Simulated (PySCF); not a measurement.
Gas-phase reaction: NH2 + H = NH3

Method: PySCF energies plus ideal-gas RRHO corrections (1 bar). Table values come from the NASA 1993 polynomials. † marks an energy on the PBE0/def2-TZVP geometry and frequencies; other levels use their own. MP2 freezes the core. 6-31G* has spherical d functions here. Open shells (unrestricted): NH2 (multiplicity 2), H (multiplicity 2); the rest are closed-shell singlets. B3LYP is the form with VWN-RPA correlation. For this reaction the table lies outside the span of B3LYP, CCSD(T), M06-2X, MP2, PBE0, r2SCAN, ωB97M-V, ωB97X-V in their largest bases here; which side is off was not settled. MP2 isn't extrapolated to the basis-set limit; its ΔH°(298 K) is -424.9 kJ in def2-SVP and -446.9 kJ in def2-TZVPP. The harmonic model lacks anharmonicity and excited electronic states, which grow with temperature; levels with a mode under 35 cm⁻¹ are left out. The table's entry may be an old estimate for NH2 (not checked at source).

```tsv
level	ΔH°(298 K), kJ	minus table	ΔG°(2500 K), kJ
table	-453.1	-	-123.8
B3LYP/6-31G*	-426.1	27.0	-94.4
HF/6-31G*	-300.4	152.7	32.8
MP2/def2-TZVPP†	-446.9	6.2	-116.9
PBE/def2-SVP	-434.4	18.7	-104.4
PBE0/def2-QZVP†	-434.4	18.7	-104.3
PBE0/def2-TZVP	-431.5	21.6	-101.5
ωB97M-V/def2-TZVP†	-444.8	8.3	-114.8
```
